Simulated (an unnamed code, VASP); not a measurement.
# Cross-check of SnTe2 between VASP and the unnamed code

Aim: how closely do two programs agree when they are given the same cell, functional and k mesh? Of the first pair: The structure shown is the start of the unnamed-code relaxation below; VASP solves that cell, so the two are compared at the walk's first step.

Main program and level: unnamed code; plane waves, with VASP 6.6.1 beside it; PBE.

**1. Starting point**

The cell holds 3 atoms: 1 Sn and 2 Te. Cell: a = 3.726 Å, b = 3.783 Å, c = 32.411 Å, α = 90.0°, β = 90.0°, γ = 119.5°. Vacuum lies along c.

**2. The unnamed code: relaxation, PBE**

The unnamed code runs on its PAW soft_1 files.

The two programs are compared at the cell with which this relaxation starts, whose forces are those of its first step.

Contents of input.yaml:

```yaml
crystal:
  lattice:
    - [3.7261387978, 0.0, 0.0]
    - [-1.8630693989, 3.2927865887, 0.0]
    - [0.0, 0.0, 32.41096548]
  atoms:
    - { symbol: Sn, position: [0.3347321603, 0.6694643206, 0.3085375537] }
    - { symbol: Te, position: [0.6659672532, 0.3319345064, 0.3751107368] }
    - { symbol: Te, position: [0.6659672532, 0.3319345064, 0.2419643705] }
  periodic: [true, true, false]
kpoints:
  mp_grid: { grid: [12, 12, 1] }
hamiltonian:
  xc: pbe
  pseudopotentials: { kind: paw, paw: { folder: soft_1 } }
scf:
  occupations: { method: methfessel_paxton, width: 0.2 }
output:
  forces: true
  stress: true
  eigenvalues: true
relax:
  adjacent_minimum: "off"
  f_tol: 0.001
  max_steps: 60
```

The run is started by

```console
$ dft run input.yaml --threads 4 --pin off --max-ram 16384MiB --backend cpu --events-out ev --progress --plain --runs-dir out
```

Numbers of over 12 decimals in the logs are rounded to 6 here.

Log:

```text
Warning: output.stress: scf.convergence.dr2_threshold = 1e-9 eV (the default of a walk held to its f_tol) is looser than the 3e-10 eV advised for a printed stress (1e-10 eV for each atom of the cell: 3). What an SCF threshold leaves in a stress goes as its square root, and in the free energy as the threshold itself, and one threshold admits the most on a small cell: [figures from the program's tests cut] Every solve  [...]
Engine: dft, aarch64-unknown-linux-gnu
Pseudopotentials: kind: paw
Pseudopotential: Sn, paw, valence charge 14, recommended cutoff 420 eV (normal), soft_1/Sn.paw
Pseudopotential: Te, paw, valence charge 16, recommended cutoff 420 eV (normal), soft_1/Te.paw
Functional definition: PBE
  parameter kappa = 0.804
  parameter beta = 0.066725
  exchange = pbe_x(kappa = kappa, mu = beta*pi^2/3)
  correlation = pbe_c(beta = beta)
Crystal: 3 atoms, lattice volume = 397.662 Å³
Basis set: ecut = 420 eV, 7805 PW (Γ), exchange–correlation on 50×54×450 points (8 copies of the dense FFT grid, shifted against one another)
Bands: 28, of which v1, the nominal top of the filled ones, is band 23 counted from 1 (22 counted from 0)
Symmetry: 4 space group operations
Space group: Amm2 (ITA 38), of the structure as read, at distance tolerance 7.4e-5 Å
k-points: 43 of 144 (time reversal used)
Non-local potential: Sn, projectors of the file, l = 0: 2, l = 1: 2, l = 2: 2, l = 3: 1
Non-local potential: Te, projectors of the file, l = 0: 2, l = 1: 2, l = 2: 2, l = 3: 1
PAW form: soft (Blöchl's): semilocal exchange-correlation on the pseudo side does not see the compensation charge
PAW one-centre angular grid: Sn, 590 points (default); XC on 64 Gauss nodes
PAW one-centre angular grid: Te, 590 points (default); XC on 64 Gauss nodes
Initial density: superposition of atomic densities (neutral atoms: chi_scale 0, normalization atom)
Initial wavefunctions: pseudopotential atomic-orbital guess
Functional: x = pbe(κ = 0.804, μ = 0.219515), c = pbe(β = 0.066725)
iter 1 solved again at ethr=4.41e-4 eV; its pass at ethr=3.10e-3 eV (dr2=2.03e-1 eV) is discarded
SCF iter   1: F=—  HF=-19984.113911 eV  |F-HF|=—  |Δ(HF+E_count)|=         —  Δρ=6.01e-3  dr2=2.12e-1  ethr=4.41e-4  ⟨swp⟩=2.0  Hψ=10203  notcnv=0
preconditioner: auto → LDOS  [metal: Δε(μ)=0.105 eV  Ē_g=8.118 eV  σ=0.200 eV  W_gap=0.42  n_scr=18 (ndim 8)  ℏωp=7.4 eV  f_vac=0.734  D(μ)=1.68/eV (n_scr^D=8)  β→1.0]
SCF iter   2: F=—  HF=-19984.069822 eV  |F-HF|=—  |Δ(HF+E_count)|=   4.41e-2  S|Δr|=    0.00e0  Δρ=2.37e-3  dr2=3.13e-2  ethr=4.41e-4  ⟨swp⟩=3.7  Hψ=2917  notcnv=0
SCF iter   3: F=—  HF=-19984.068026 eV  |F-HF|=—  |Δ(HF+E_count)|=   1.80e-3  S|Δr|=    0.00e0  Δρ=1.18e-3  dr2=1.56e-2  ethr=6.81e-5  ⟨swp⟩=2.6  Hψ=2576  notcnv=0  defer=3
SCF iter   4: F=—  HF=-19984.064919 eV  |F-HF|=—  |Δ(HF+E_count)|=   3.11e-3  S|Δr|=    0.00e0  Δρ=4.25e-4  dr2=9.33e-4  ethr=3.40e-5  ⟨swp⟩=3.3  Hψ=1980  notcnv=0  defer=3
SCF iter   5: F=—  HF=-19984.064567 eV  |F-HF|=—  |Δ(HF+E_count)|=   3.52e-4  S|Δr|=    0.00e0  Δρ=8.55e-5  dr2=9.45e-5  ethr=2.03e-6  ⟨swp⟩=3.2  Hψ=2818  notcnv=0  defer=3
SCF iter   6: F=—  HF=-19984.064561 eV  |F-HF|=—  |Δ(HF+E_count)|=   6.79e-6  S|Δr|=    0.00e0  Δρ=1.78e-5  dr2=2.51e-6  ethr=2.06e-7  ⟨swp⟩=3.4  Hψ=2132  notcnv=0  defer=3
iter 7 did not close the SCF: its close was put off until two iterations running show no level that it waits for move by more than its bar (scf_convergence_deferred on its scf_iter line)
SCF iter   7: F=-19984.064562 eV  HF=-19984.064562 eV  |F-HF|=9.34e-9  |Δ(HF+E_count)|=   1.07e-6  S|Δr|=    0.00e0  Δρ=3.61e-6  dr2=4.47e-8  ethr=2.17e-10  ⟨swp⟩=13.5  Hψ=9214  notcnv=0
iter 8 did not close the SCF: its close was put off until two iterations running show no level that it waits for move by more than its bar (scf_convergence_deferred on its scf_iter line)
SCF iter   8: F=-19984.064562 eV  HF=-19984.064562 eV  |F-HF|=1.34e-9  |Δ(HF+E_count)|=   2.42e-8  S|Δr|=    0.00e0  Δρ=8.26e-7  dr2=2.61e-9  ethr=9.72e-11  ⟨swp⟩=4.2  Hψ=5005  notcnv=0
SCF iter   9: F=-19984.064562 eV  HF=-19984.064562 eV  |F-HF|=2.41e-9  |Δ(HF+E_count)|=  5.75e-10  S|Δr|=    0.00e0  Δρ=1.37e-7  dr2=5.36e-11  ethr=5.68e-12  ⟨swp⟩=3.1  Hψ=4203  notcnv=0
SCF 1 converged in 9 iterations: F = -19984.064562 eV  dr2 = 5.36e-11
  greatest PAW one-centre occupation: 0.998 electrons in one spin orbital (limit 2), on the Te atom at site 1 (counted from 0), in its partial waves of l = 2
relax step   1: F+E_penalty+E_count = -19984.06456178 eV  Δ(F+E_penalty+E_count) = +0.000e0 eV  max|allowed force component| = 3.364e-2 eV/Å  Δτ_max = 0.0000 Å  (9 SCF iters, dr2 threshold 1.00e-7 eV, accepted)
[...]
relax step   2: F+E_penalty+E_count = -19984.06480420 eV  Δ(F+E_penalty+E_count) = -2.424e-4 eV  max|allowed force component| = 2.646e-2 eV/Å  Δτ_max = 0.0116 Å  (4 SCF iters, dr2 threshold 7.07e-8 eV, accepted)
[...]
relax step   3: F+E_penalty+E_count = -19984.06494564 eV  Δ(F+E_penalty+E_count) = -1.414e-4 eV  max|allowed force component| = 8.659e-3 eV/Å  Δτ_max = 0.0045 Å  (4 SCF iters, dr2 threshold 4.38e-8 eV, accepted)
[...]
relax step   4: F+E_penalty+E_count = -19984.06496533 eV  Δ(F+E_penalty+E_count) = -1.969e-5 eV  max|allowed force component| = 1.344e-3 eV/Å  Δτ_max = 0.0022 Å  (4 SCF iters, dr2 threshold 8.03e-9 eV, accepted)
[...]
relax step   5: F+E_penalty+E_count = -19984.06496576 eV  Δ(F+E_penalty+E_count) = -4.288e-7 eV  max|allowed force component| = 3.620e-5 eV/Å  Δτ_max = 0.0004 Å  (4 SCF iters, accepted)
SCF converged after 4 iterations
Stability not checked: this state was not tested for a lower state beside it, because cold or Methfessel-Paxton smearing, or corrected tetrahedra, fill the levels in a way that the test cannot read (fill_not_monotonic; see scf.lower_state_search)
Free energy (F): -19984.064966 eV
Harris-Foulkes:  -19984.064966 eV  (|F-HF|=1.46e-9)
Internal energy: -19984.069401 eV  (E = F + TS)
E sigma→0 (E₀):  -19984.066075 eV
Entropy (-TS):   0.004435 eV (1.478 meV/atom)
Fermi energy:    -4.956031 eV
Step filling:    the computed levels leave a gap of 0.0939 eV = 0.5 smearing widths at the electron count; against every level under it full and every level over it empty, smearing changes F+E_penalty+E_count by +3.023 meV and its σ→0 estimate by +1.914 meV
--- Per-component energies (eV) ---
  E_band       = -1248.401692
  E_kinetic    = 509.539216
  E_local      = -96975.894424  (includes V_loc(G=0)·N_el)
  E_nonlocal   = 275.105379
  E_hartree    = 48167.742402
  E_xc         = -369.810245
  E_vxc        = -282.540895  (∫ρ·V_xc dr)
  E_paw        = -13708.775146  (= ΣΔE_a)
  E_vpaw       = -1110.095041  (= ΣTr[D̂ρ^β])
  E_aug_tail   = 0.000468  (compensation charges beyond the density's cutoff)
  E_ewald      = 42118.022949
  E_smearing   = 0.004435  (= −TS)
  E_closure    = -0.000000  (closes the sum)
  Σ components = -19984.064966   (vs F -19984.064966, Δ=0.00e0)
--- Forces (eV/Å), atoms counted from 1 ---
  atom   1  Sn    -0.00000000     0.00003591    -0.00000000
  atom   2  Te    -0.00000000    -0.00001840    -0.00000007
  atom   3  Te    -0.00000000    -0.00001840     0.00000007
  max |Σ_I F_I| component: 8.88e-7 eV/Å
--- 2D stress c σ (N/m, compression-positive) ---
        0.506044      -0.000000       0.000000
       -0.000000       0.711458       0.000000
        0.000000       0.000000       0.000000
  P = ½ c Tr σ = 0.6088 N/m
--- Band table (eV; the first three rows and the last of 43) ---
  k-point 0: bands = [... 19 lower, -4.4262, -4.2995, -4.0993, -3.8150, -3.6676, -1.0089 (-1.0092°), -0.7355 (-0.7355°), -0.5908, ... 1 higher]
  k-point 1: bands = [... 19 lower, -5.2733, -4.4227, -4.2777, -3.9719, -3.7709, -1.1977 (-1.1977°), -0.7790 (-0.7796°), -0.5028, ... 1 higher]
  k-point 2: bands = [... 19 lower, -6.5116, -5.6010, -4.6887, -4.0302, -3.9302, -2.0243, -0.4447 (-0.4453°), -0.4081, ... 1 higher]
  k-point 42: bands = [... 19 lower, -8.2143, -8.1293, -6.7018, -5.9185, -5.2239, -3.3605, -1.2206, -1.0409, ... 1 higher]
  ° read free of the cell's end (the report's vacuum.weakly_bound_levels)
--- Relaxed structure (5 steps of the walk, 5 accepted, 0 SCFs on fresh bases) ---
  F+E_penalty+E_count = -19984.06496576 eV   max|allowed force component| = 3.620e-5 eV/Å
  cell:  # Å, volume = 397.6624 Å³
    - [3.7261387978, 0.0, 0.0]
    - [-1.8630693989, 3.2927865887, 0.0]
    - [0.0, 0.0, 32.41096548]
  atoms:
    - { symbol: Sn, position: [0.336069, 0.672138, 0.308538] }
    - { symbol: Te, position: [0.665299, 0.330598, 0.375297] }
    - { symbol: Te, position: [0.665299, 0.330598, 0.241778] }
```

Wall time 59 s (4 threads of Arm Neoverse V1, shared host); peak memory 0.91 GiB.

Reading the cycles: dr2 is the Hartree energy of the density residual (eV), the measure of convergence; HF is the Harris–Foulkes estimate of the energy, which meets the free energy F at convergence.

**3. VASP: single point, PBE, start cell, pair 1**

The same cell, functional, mesh and smearing now go to VASP, with its own data sets.

Lines of VASP's logs that name or quote its potential files are left out.

Contents of INCAR:

```
SYSTEM = SnTe2
PREC = Accurate
ENCUT = 400
EDIFF = 1E-06
NELM = 120
ISMEAR = 1
SIGMA = 0.2
LREAL = .FALSE.
ALGO = Normal
GGA = PE
NBANDS = 19
LORBIT = 11
LWAVE = .FALSE.
LCHARG = .FALSE.
ISIF = 2
LDIPOL = .TRUE.
IDIPOL = 3
DIPOL = 0.5 0.5 0.309
LVHAR = .TRUE.
LASPH = .TRUE.
GGA_COMPAT = .FALSE.
NELMDL = -8
KPAR = 2
```

Contents of POSCAR:

```
SnTe2
1.0
    3.7261387978      0.0000000000      0.0000000000
   -1.8630693989      3.2927865887      0.0000000000
    0.0000000000      0.0000000000     32.4109654800
Sn Te
1 2
Direct
    0.3347321396      0.6694642792      0.3085375536
    0.6659671786      0.3319343573      0.3751107324
    0.6659671786      0.3319343573      0.2419643748
```

Contents of KPOINTS:

```
Automatic mesh
0
Gamma
12 12 1
0 0 0
```

PAW data sets: Sn_d and Te (PBE family, release 64).

The run is started by

```console
$ mpirun -np 2 vasp_std
```

Log:

```text
[banner, memory and clock lines left out]
running    2 mpi-ranks, on    1 nodes
 distrk:  each k-point on    1 cores,    2 groups
 distr:  one band on    1 cores,    1 groups

 POSCAR found type information on POSCAR SnTe
 POSCAR found :  2 types and       3 ions
 LDA part: xc-table for (Slater+PW92), standard interpolation
 POSCAR, INCAR and KPOINTS ok, starting setup
 FFT: planning ... GRIDC
 FFT: planning ... GRID_SOFT
 FFT: planning ... GRID
 WAVECAR not read
 entering main loop
       N       E                     dE             d eps       ncg     rms          rms(c)
DAV:   1     0.148625092260E+03    0.14863E+03   -0.91398E+03  1986   0.825E+02
DAV:   2     0.399387357219E+01   -0.14463E+03   -0.14137E+03  2169   0.200E+02
DAV:   3    -0.939048417792E+01   -0.13384E+02   -0.13281E+02  2085   0.724E+01
DAV:   4    -0.983689438461E+01   -0.44641E+00   -0.44528E+00  2393   0.151E+01
DAV:   5    -0.984530431434E+01   -0.84099E-02   -0.84095E-02  2433   0.200E+00
DAV:   6    -0.984556474645E+01   -0.26043E-03   -0.26043E-03  2416   0.234E-01
DAV:   7    -0.984557461409E+01   -0.98676E-05   -0.98673E-05  2478   0.451E-02
DAV:   8    -0.984557505521E+01   -0.44112E-06   -0.44122E-06  2142   0.708E-03    0.664E+00
DAV:   9    -0.980853074230E+01    0.37044E-01   -0.47438E-02  2145   0.225E+00    0.393E+00
DAV:  10    -0.979531850076E+01    0.13212E-01   -0.56590E-02  2078   0.179E+00    0.208E-01
DAV:  11    -0.979511659986E+01    0.20190E-03   -0.66635E-03  1860   0.683E-01    0.236E-01
DAV:  12    -0.979496393036E+01    0.15267E-03   -0.32481E-04  2497   0.128E-01    0.108E-01
DAV:  13    -0.979480854845E+01    0.15538E-03   -0.12633E-04  2100   0.834E-02    0.496E-02
DAV:  14    -0.979476624086E+01    0.42308E-04   -0.71063E-05  2077   0.334E-02    0.119E-02
DAV:  15    -0.979485494580E+01   -0.88705E-04   -0.73327E-05  1752   0.297E-02    0.173E-02
DAV:  16    -0.979492793201E+01   -0.72986E-04   -0.57047E-06  1616   0.895E-03    0.473E-03
DAV:  17    -0.979500068389E+01   -0.72752E-04   -0.85148E-06  1658   0.812E-03    0.563E-03
DAV:  18    -0.979502173820E+01   -0.21054E-04   -0.56751E-07  1726   0.360E-03    0.310E-03
DAV:  19    -0.979505579112E+01   -0.34053E-04   -0.10042E-06  1548   0.264E-03    0.266E-03
DAV:  20    -0.979506257040E+01   -0.67793E-05   -0.14626E-07  1758   0.175E-03    0.175E-03
DAV:  21    -0.979506528243E+01   -0.27120E-05   -0.18322E-08  1453   0.562E-04    0.618E-04
DAV:  22    -0.979506818484E+01   -0.29024E-05   -0.83049E-08  1533   0.890E-04    0.913E-04
DAV:  23    -0.979506881049E+01   -0.62565E-06   -0.38670E-09  1415   0.295E-04
   1 F= -.97950688E+01 E0= -.97965911E+01  d E =0.456693E-02
```

Hardware: 2 MPI ranks of Intel Xeon Platinum 8488C (Sapphire Rapids), shared host.

OUTCAR, selected parts (step 3):

```text
ion  position               nearest neighbor table
   1  0.335  0.669  0.309-   3 3.06   2 3.06   3 3.06   2 3.06   3 3.07   2 3.07
   2  0.666  0.332  0.375-   1 3.06   1 3.06   1 3.07
   3  0.666  0.332  0.242-   1 3.06   1 3.06   1 3.07

  LATTYP: Found a base centered orthorhombic cell.
 ALAT       =     3.7261387978
 B/A-ratio  =     1.7673987832
 C/A-ratio  =     8.6982711162

 Subroutine GETGRP returns: Found  4 space group operations
 (whereof  2 operations were pure point group operations)

The static configuration has the point symmetry C_1h.
 The point group associated with its full space group is C_2v.

 Found     43 irreducible k-points:

   k-points           NKPTS =     43   k-points in BZ     NKDIM =     43   number of bands    NBANDS=     19

   dimension x,y,z NGX =    24 NGY =   28 NGZ =  216
   dimension x,y,z NGXF=    48 NGYF=   56 NGZF=  432

   ENCUT  =  400.0 eV  29.40 Ry    5.42 a.u.   6.08  6.17 52.85*2*pi/ulx,y,z

   NELECT =      26.0000    total number of electrons

 k-points in reciprocal lattice and weights: Automatic mesh
   0.00000000  0.00000000  0.00000000       0.007
   0.08333333  0.00000000  0.00000000       0.028
   0.16666667  0.00000000  0.00000000       0.028
   0.25000000  0.00000000  0.00000000       0.028
   0.33333333  0.00000000  0.00000000       0.028
   0.41666667 -0.00000000  0.00000000       0.028
   0.50000000  0.00000000  0.00000000       0.014
   0.00000000  0.08333333  0.00000000       0.014
   0.08333333  0.08333333  0.00000000       0.028
[...]
0.16666667  0.41666667  0.00000000       0.014
   0.00000000  0.50000000  0.00000000       0.007

 dipolmoment           0.000000      0.000000      0.000002 electrons x Angstroem

 average (electrostatic) potential at core
       1-109.2538       2 -96.6240       3 -96.6240

 E-fermi :  -2.3358

 k-point     1 :       0.0000    0.0000    0.0000
  band No.  band energies     occupation
    ...
      5     -23.5983      2.00000
      6     -14.6599      2.00000
      7     -13.8479      2.00000
      8      -9.3908      2.00000
      9      -5.2238      2.00000
     10      -1.7841     -0.00068
     11      -1.6730     -0.00003
     12      -1.5024     -0.00000
     13      -1.1926     -0.00000
     14      -1.0508     -0.00000
    ...

 k-point     2 :       0.0833    0.0000    0.0000
  band No.  band energies     occupation
    ...
      6     -14.5781      2.00000
      7     -13.7756      2.00000
      8      -9.3306      2.00000
      9      -5.1499      2.00000
     10      -2.5453      2.05876
     11      -1.8202     -0.00162
     12      -1.7040     -0.00007
     13      -1.3087     -0.00000
     14      -1.2673     -0.00000
     15       1.4628     -0.00000
    ...

 k-point     3 :       0.1667    0.0000    0.0000
  band No.  band energies     occupation
    ...
      7     -13.5660      2.00000
      8      -9.1663      2.00000
      9      -4.9519      2.00000
     10      -3.7731      2.00000
     11      -2.8937      2.00058
     12      -2.2622      0.42202
     13      -1.5573     -0.00000
     14      -1.2897     -0.00000
     15       0.6032     -0.00000
     16       2.0751      0.00000
    ...

  Total        0.4408494      0.5253694      0.1472537      0.0000000      0.0000000      0.0000000
  in kB        1.7761772      2.1167070      0.5932834      0.0000000      0.0000000      0.0000000
  external PRESSURE =       1.4953892 kB  Pullay stress =       0.0000000 kB

  energy-cutoff  :      400.00
  volume of cell :      397.66
      direct lattice vectors                 reciprocal lattice vectors
     3.726138798  0.000000000  0.000000000     0.268374329  0.151847071  0.000000000
    -1.863069399  3.292786589  0.000000000     0.000000000  0.303694143  0.000000000
     0.000000000  0.000000000 32.410965480     0.000000000  0.000000000  0.030853755

 POSITION                                       TOTAL-FORCE (eV/Angst)
 -----------------------------------------------------------------------------------
      0.00000      2.20440     10.00000        -0.000000      0.030656      0.000000
      1.86307      1.09299     12.15770         0.000000     -0.015328      0.039354
      1.86307      1.09299      7.84230         0.000000     -0.015328     -0.039354
 -----------------------------------------------------------------------------------
    total drift:                                0.000063     -0.000141     -0.000192

  FREE ENERGIE OF THE ION-ELECTRON SYSTEM (eV)
  ---------------------------------------------------
  free  energy   TOTEN  =        -9.7950688105 eV

  energy  without entropy=       -9.7996357409  energy(sigma->0) =       -9.79659112

 vacuum level on the upper side and lower side of the slab         2.631         2.631

 total charge
# of ion       s       p       d       tot
------------------------------------------
    1        1.279   0.858  10.009  12.147
    2        1.414   1.853   0.028   3.294
    3        1.414   1.853   0.028   3.294
--------------------------------------------------
tot          4.107   4.564  10.065  18.736

[... 3 further parts left out ...]
```

The run ends at a pressure of 0.15 GPa, with forces up to 0.042 eV/Å.

**4. Side by side**

Known differences besides the potentials themselves: the unnamed code cuts the interaction across the vacuum, VASP repeats the sheet with a dipole correction (LDIPOL); the data sets hold 46 valence electrons in the unnamed code (on its PAW soft_1 files) and 26 in VASP; the cutoff is 420 eV in the unnamed code and 400 eV in VASP. Total energies have different zeros and are not compared.

Forces (eV/Å; atoms numbered as in POSCAR):

| atom | unnamed code x, y, z | VASP x, y, z |
| --- | --- | --- |
| Sn1 | 0.000, 0.031, 0.000 | 0.000, 0.031, 0.000 |
| Te2 | 0.000, -0.015, 0.034 | 0.000, -0.015, 0.039 |
| Te3 | 0.000, -0.015, -0.034 | 0.000, -0.015, -0.039 |

The forces differ by 2.7 meV/Å r.m.s., which is 12.0 % of the r.m.s. force of 0.022 eV/Å (both taken over all components). Where the cell holds vacuum, a pressure given here is an average over it and none of the material.

**5. The unnamed code: relaxation, PBE**

This run makes the geometry at which the two programs are then compared.

The structure compared here is the end of the unnamed-code relaxation.

This is the run of step 2 again, met here at its other cell.

(Continued in part 2 of 2.)

[Lines on the potential files, build, host, timing and source positions are cut from VASP's logs without a mark.]

[Logs are printed without paths, hosts, clocks, repeated set-up lines and the standing remarks that a program may print on its own settings, such as how far it seeks lower states.]

[Hosts, paths, dates, database ids (printed as entryN), source tags and the programs' standing remarks are cut or masked in the printed files.]

[VASP runs that did not converge can be left out without a line of their own.]
